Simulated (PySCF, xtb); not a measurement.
Acid–base and redox partners of C=CC=O. Isolated molecules, 0 K electronic values unless said otherwise. One relaxed conformer stands for each flexible species; it need not be the lowest. Strings in code marks are SMILES.

Quantity: gas-phase deprotonation enthalpy at 298 K, in kJ/mol. Thermal and zero-point terms are GFN2-xTB rigid-rotor harmonic values (xtb). Levels without diffuse functions put anions too high.

Level 1: B3LYP-D3(BJ)/def2-TZVPD (PySCF)
Level 2: PBE-D3(BJ)/def2-TZVPD // B3LYP-D3(BJ)/def2-TZVPD (PySCF)
Level 3: SVWN5/6-31G* // B3LYP-D3(BJ)/def2-TZVPD (PySCF)
Level 4: HF/6-31G* // B3LYP-D3(BJ)/def2-TZVPD (PySCF)

| species | level 1 | level 2 | level 3 | level 4 |
|---|---|---|---|---|
| proton removed from C2: `C=[C-]C=O` (C–C–C–O torsion 96°) | 1579.7 | 1557.9 | 1594.1 | 1679.8 |
| proton removed from C1: `C(/C=O)=[C-]\[H]` (not the most acidic site; C–C–C–O torsion 180°) | 1612.4 | 1600.7 | 1648.7 | 1678.5 |
